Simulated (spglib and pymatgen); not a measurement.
```
YbIn2Rh
1.0
    2.08432    -5.10458     0.00000
    2.08432     5.10458     0.00000
    0.00000     0.00000     8.35569
Yb In Rh
2 4 2
Cartesian
  2.08432   4.43016   2.08892
  2.08432  -4.43016   6.26677
  2.08432  -1.48890   4.59212
  2.08432   1.48890   3.76357
  2.08432   1.48890   0.41428
  2.08432  -1.48890   7.94141
  2.08432   2.86347   6.26677
  2.08432  -2.86347   2.08892
```

Problem. Compute the reciprocal basis b1, b2, b3 (a_i·b_j = 2π δ_ij).

Solution. rows in 1/Å:
```
 1.5073  -0.6154   0.0000
 1.5073   0.6154   0.0000
 0.0000   0.0000   0.7520
```

Zone volume 1.395 Å⁻³.

Problem. Reduce the Γ-centred 12×12×6 Monkhorst–Pack mesh by symmetry and time reversal: how many points are left?

Solution. 172 of 864.

Structure: Materials Project mp-12813, relaxed with DFT. Worked out with spglib and pymatgen to 0.01 Å.
